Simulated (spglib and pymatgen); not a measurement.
Space group F-43m (No. 216); a = b = c = 10.2046 Å, α = β = γ = 90.00°

| atom | site | symmetry | x | y | z |
|---|---|---|---|---|---|
| V | 16e | .3m | 0.1041 | 0.1041 | 0.1041 |
| Ga | 4b | -43m | 0.5000 | 0.5000 | 0.5000 |
| Se | 16e | .3m | 0.3635 | 0.3635 | 0.3635 |
| Se | 16e | .3m | 0.8692 | 0.8692 | 0.8692 |

Which lines does a powder of this crystal give with Cu Kα radiation (λ = 1.54184 Å)?

Simulated powder pattern, Cu Kα, λ = 1.54184 Å (kinematic, ideal powder, no thermal factors, no anomalous dispersion; the 30 strongest lines at most, above 1 %, up to 2θ = 90°):

```json
[
 {"2θ (°)": "15.04", "d (Å)": "5.892", "I/Imax (%)": "12", "hkl": "(111)"},
 {"2θ (°)": "17.38", "d (Å)": "5.102", "I/Imax (%)": "3.8", "hkl": "(200)"},
 {"2θ (°)": "24.68", "d (Å)": "3.608", "I/Imax (%)": "8.9", "hkl": "(220)"},
 {"2θ (°)": "29.02", "d (Å)": "3.077", "I/Imax (%)": "24", "hkl": "(311)"},
 {"2θ (°)": "30.34", "d (Å)": "2.946", "I/Imax (%)": "77", "hkl": "(222)"},
 {"2θ (°)": "35.18", "d (Å)": "2.551", "I/Imax (%)": "100", "hkl": "(400)"},
 {"2θ (°)": "38.45", "d (Å)": "2.341", "I/Imax (%)": "6.7", "hkl": "(331)"},
 {"2θ (°)": "39.49", "d (Å)": "2.282", "I/Imax (%)": "5.1", "hkl": "(420)"},
 {"2θ (°)": "43.44", "d (Å)": "2.083", "I/Imax (%)": "23", "hkl": "(422)"},
 {"2θ (°)": "46.23", "d (Å)": "1.964", "I/Imax (%)": "20", "hkl": "(511)+(333)"},
 {"2θ (°)": "50.60", "d (Å)": "1.804", "I/Imax (%)": "91", "hkl": "(440)"},
 {"2θ (°)": "53.91", "d (Å)": "1.701", "I/Imax (%)": "1.6", "hkl": "(600)+(442)"},
 {"2θ (°)": "59.39", "d (Å)": "1.556", "I/Imax (%)": "2.3", "hkl": "(533)"},
 {"2θ (°)": "60.15", "d (Å)": "1.538", "I/Imax (%)": "35", "hkl": "(622)"},
 {"2θ (°)": "63.12", "d (Å)": "1.473", "I/Imax (%)": "19", "hkl": "(444)"},
 {"2θ (°)": "65.30", "d (Å)": "1.429", "I/Imax (%)": "2.8", "hkl": "(551)+(711)"},
 {"2θ (°)": "68.85", "d (Å)": "1.364", "I/Imax (%)": "11", "hkl": "(642)"},
 {"2θ (°)": "70.94", "d (Å)": "1.329", "I/Imax (%)": "4.1", "hkl": "(553)+(731)"},
 {"2θ (°)": "74.37", "d (Å)": "1.276", "I/Imax (%)": "11", "hkl": "(800)"},
 {"2θ (°)": "76.40", "d (Å)": "1.247", "I/Imax (%)": "2.3", "hkl": "(733)"},
 {"2θ (°)": "77.07", "d (Å)": "1.237", "I/Imax (%)": "2.2", "hkl": "(644)+(820)"},
 {"2θ (°)": "79.74", "d (Å)": "1.203", "I/Imax (%)": "14", "hkl": "(822)+(660)"},
 {"2θ (°)": "81.73", "d (Å)": "1.178", "I/Imax (%)": "2.7", "hkl": "(555)+(751)"},
 {"2θ (°)": "82.39", "d (Å)": "1.171", "I/Imax (%)": "15", "hkl": "(662)"},
 {"2θ (°)": "85.02", "d (Å)": "1.141", "I/Imax (%)": "19", "hkl": "(840)"},
 {"2θ (°)": "87.64", "d (Å)": "1.113", "I/Imax (%)": "1.4", "hkl": "(842)"}
]
```

Structure: Materials Project mp-21504, relaxed with DFT. (spglib and pymatgen; tolerance 0.01 Å.)
